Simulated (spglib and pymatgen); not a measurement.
This cell was written in a non-standard basis with a shifted origin.

```
K5SnBi3
1.0
  -10.22736     0.00000    16.60757
   -0.03253    -8.95812   -16.60757
    0.03253     0.00000    16.60757
Bi K Sn
12 20 4
Cartesian
 -0.51925  -4.67623  -7.80506
 -0.50344  -4.24624  -2.87427
 -5.60040  -3.62813  17.10630
 -5.61712  -4.05812   5.42951
 -7.26226  -0.19717  19.32839
 -2.93915  -8.49955   0.26290
 -8.05283  -8.76292   8.56668
 -4.84236  -4.02049  11.26043
 -2.19692  -8.53718 -10.51375
 -9.95604  -4.28386  19.56422
 -7.31060  -8.72530  -2.20997
 -2.18111  -8.10719  -5.58297
 -0.56810  -7.83307  -2.36442
 -9.40747  -1.89742  16.77747
 -4.29379  -6.40694   8.47368
 -8.12156  -6.22957  16.95351
 -3.29912  -1.94221  13.95750
 -0.56671  -8.03284 -13.69909
 -2.13365  -4.75058   0.31106
 -8.44533  -6.36215   5.65372
 -3.00788  -2.07479   8.64972
 -3.48772  -1.92788   3.04965
 -4.77363  -6.55385   2.87361
 -7.24733  -3.55378   8.61484
 -5.64925  -0.47129  22.54694
 -2.09973  -4.95035   5.58396
 -9.56354  -1.88309  22.47718
 -9.85478  -1.75051  27.78496
 -5.64786  -0.27152  11.21227
 -8.60140  -6.37648  11.35343
 -7.21341  -3.35401  13.88775
 -4.48239  -6.42127  -2.43417
 -5.68625  -0.60028  16.75421
 -7.17641  -3.22501  19.68047
 -2.09526  -5.07934  -5.23089
 -0.60510  -7.70407  -8.15714
```

Problem. Find the space group, the conventional cell and the occupied Wyckoff positions.

Solution. Monoclinic, point group 2/m, Pearson symbol mP36; the primitive cell holds 36 atoms. Sites, in one of the equivalent choices of origin:

Space group P2₁/c (No. 14); a = 10.2599 Å, b = 8.9581 Å, c = 19.5041 Å, α = 90.00°, β = 121.63°, γ = 90.00°

```
atom  site  symmetry       x       y       z
----  ----  --------  ------  ------  ------
K       4e         1  0.1559  0.6832  0.0782
K       4e         1  0.2594  0.0181  0.4239
K       4e         1  0.5496  0.4967  0.2435
K       4e         1  0.1639  0.3391  0.2393
K       4e         1  0.8765  0.0017  0.0867
Sn      4e         1  0.5152  0.1465  0.0881
Bi      4e         1  0.5143  0.3085  0.4331
Bi      4e         1  0.2373  0.2647  0.0811
Bi      4e         1  0.1882  0.7395  0.2700
```

Coordinates from mp-29387 of the Materials Project (computed, not measured). (spglib and pymatgen; tolerance 0.01 Å.)
